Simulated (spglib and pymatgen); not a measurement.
Rb2TlGaF6 in Fm-3m

Space group Fm-3m (No. 225); a = b = c = 9.1906 Å, α = β = γ = 90.00°

```csv
atom,site,symmetry,x,y,z
Rb,8c,-43m,0.2500,0.2500,0.2500
Tl,4b,m-3m,0.5000,0.5000,0.5000
Ga,4a,m-3m,0.0000,0.0000,0.0000
F,24e,4m.m,0.0000,0.0000,0.2103
```

Question: Decompose the zone-centre vibrations into irreducible representations and say which are IR or Raman active.

Answer: Point group m-3m, 10 atoms in the primitive cell, 30 modes. Γ = A1g + Eg + T1g + 2T2g + 5T1u + T2u. Acoustic: T1u. IR active: 4T1u. Raman active: A1g + Eg + 2T2g. Silent: T1g + T2u. (Labels as in phonopy's character tables, standard setting.)

Coordinates from mp-989565 of the Materials Project (computed, not measured). (spglib and pymatgen; tolerance 0.01 Å.)
